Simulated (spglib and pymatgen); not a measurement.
Space group Pnma (No. 62); a = 8.8878 Å, b = 7.1194 Å, c = 12.6646 Å, α = β = γ = 90.00°

```
atom  site  symmetry       x       y       z
----  ----  --------  ------  ------  ------
K       4c       .m.  0.1154  0.2500  0.0642
K       4c       .m.  0.0185  0.7500  0.3192
Zn      4c       .m.  0.2159  0.2500  0.4267
Cl      8d         1  0.1793  0.0040  0.8490
Cl      4c       .m.  0.1882  0.7500  0.0939
Cl      4c       .m.  0.4646  0.2500  0.0768
```

Q: Expand the sites to the full conventional cell.

A: 28 atoms, in fractional coordinates:

```tsv
atom	x	y	z
K	0.1154	0.2500	0.0642
K	0.3846	0.7500	0.5642
K	0.6154	0.2500	0.4358
K	0.8846	0.7500	0.9358
K	0.0185	0.7500	0.3192
K	0.4815	0.2500	0.8192
K	0.5185	0.7500	0.1808
K	0.9815	0.2500	0.6808
Zn	0.2159	0.2500	0.4267
Zn	0.2841	0.7500	0.9267
Zn	0.7159	0.2500	0.0733
Zn	0.7841	0.7500	0.5733
Cl	0.1793	0.0040	0.8490
Cl	0.1793	0.4960	0.8490
Cl	0.3207	0.5040	0.3490
Cl	0.3207	0.9960	0.3490
Cl	0.6793	0.0040	0.6510
Cl	0.6793	0.4960	0.6510
Cl	0.8207	0.5040	0.1510
Cl	0.8207	0.9960	0.1510
Cl	0.1882	0.7500	0.0939
Cl	0.3118	0.2500	0.5939
Cl	0.6882	0.7500	0.4061
Cl	0.8118	0.2500	0.9061
Cl	0.0354	0.7500	0.5768
Cl	0.4646	0.2500	0.0768
Cl	0.5354	0.7500	0.9232
Cl	0.9646	0.2500	0.4232
```

Structure: Materials Project mp-653454, relaxed with DFT. By spglib and pymatgen, symprec 0.01 Å.
